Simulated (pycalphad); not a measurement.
All values are pycalphad results on the COST 507 light-alloy database (1999) (1 atm), not direct measurements. These are 1990s assessments: newer ones move some temperatures and phases. Phase fractions are per mole of atoms. Kinetics are ignored, which matters at the lower temperatures.

**Question.** Give the equilibrium state of Y-14.44Cu (wt.%) at 550 K.

**Answer.** 
```
T = 550.00 K, P = 101325 Pa, N = 1 mol of atoms
G = -33605 J/mol, H = -1725 J/mol, S = 57.96 J/(mol K)  (SER reference)
chemical potentials (J/mol): Y -26730, Cu -62721
phase             fraction       x(Y)      x(Cu)
HCP_A3              0.6180     1.0000   5.38e-09
CUY                 0.3820     0.5000     0.5000
```

**Question.** Give the equilibrium state of Y-14.44Cu (wt.%) at 1350 K.

**Answer.** liquid, fraction 0.654, with 22.8 Cu wt.%; hcp, fraction 0.346, with <0.01 Cu wt.%.

Database names, with the compositions (at.%) that they take in these runs: CUY: Y 50 Cu 50. HCP_A3 is hcp.
